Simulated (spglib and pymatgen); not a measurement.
Space group P-31c (No. 163); a = b = 5.225 Å, c = 10.342 Å, α = β = 90.00°, γ = 120.00°

| atom | site | symmetry | x | y | z |
|---|---|---|---|---|---|
| Pr | 2b | -3.. | 0.0000 | 0.0000 | 0.0000 |
| Cr | 2c | 3.2 | 0.3333 | 0.6667 | 0.2500 |
| Te | 2d | 3.2 | 0.6667 | 0.3333 | 0.2500 |
| O | 12i | 1 | 0.3739 | 0.0100 | 0.3562 |

Question: Which lines does a powder of this crystal give with Cu Kα radiation (λ = 1.54184 Å)?

Answer: Simulated powder pattern, Cu Kα, λ = 1.54184 Å (kinematic, ideal powder, no thermal factors, no anomalous dispersion; the 30 strongest lines at most, above 1 %, up to 2θ = 90°):

| 2θ (°) | d (Å) | I/Imax (%) | hkl |
|---|---|---|---|
| 17.15 | 5.171 | 3.8 | (0002) |
| 19.62 | 4.525 | 2.5 | (1 0 -1 0) |
| 21.43 | 4.146 | 12 | (1 0 -1 1) |
| 26.17 | 3.405 | 100 | (1 0 -1 2) |
| 32.65 | 2.742 | 3.5 | (1 0 -1 3) |
| 34.33 | 2.613 | 33 | (1 1 -2 0) |
| 34.69 | 2.586 | 7.7 | (0004) |
| 38.61 | 2.332 | 4.4 | (2 -1 -1 2)+(1 1 -2 2) |
| 39.84 | 2.263 | 1.9 | (2 0 -2 0) |
| 40.17 | 2.245 | 2.3 | (1 0 -1 4) |
| 40.83 | 2.210 | 1.8 | (2 0 -2 1) |
| 43.67 | 2.073 | 23 | (2 0 -2 2) |
| 48.10 | 1.892 | 1.4 | (2 0 -2 3) |
| 48.38 | 1.881 | 1.2 | (1 0 -1 5) |
| 49.61 | 1.838 | 40 | (2 -1 -1 4)+(1 1 -2 4) |
| 54.37 | 1.687 | 1.7 | (3 -1 -2 1)+(2 1 -3 1) |
| 56.69 | 1.624 | 22 | (3 -1 -2 2)+(2 1 -3 2) |
| 57.19 | 1.611 | 10 | (1 0 -1 6) |
| 60.42 | 1.532 | 1.5 | (3 -1 -2 3)+(2 1 -3 3) |
| 61.47 | 1.508 | 12 | (3 0 -3 0) |
| 68.42 | 1.371 | 6.9 | (2 0 -2 6) |
| 72.34 | 1.306 | 4.1 | (2 2 -4 0) |
| 72.56 | 1.303 | 6.7 | (3 0 -3 4) |
| 73.21 | 1.293 | 2.1 | (0008) |
| 78.41 | 1.220 | 8.9 | (3 1 -4 2)+(4 -1 -3 2) |
| 78.84 | 1.214 | 8.4 | (2 1 -3 6)+(3 -1 -2 6) |
| 82.78 | 1.166 | 8.1 | (2 2 -4 4)+(4 -2 -2 4) |
| 83.42 | 1.159 | 6.2 | (1 1 -2 8)+(2 -1 -1 8) |
| 88.47 | 1.105 | 3.3 | (4 0 -4 2) |

Structure: Materials Project mp-1190273, relaxed with DFT. Worked out with spglib and pymatgen to 0.01 Å.
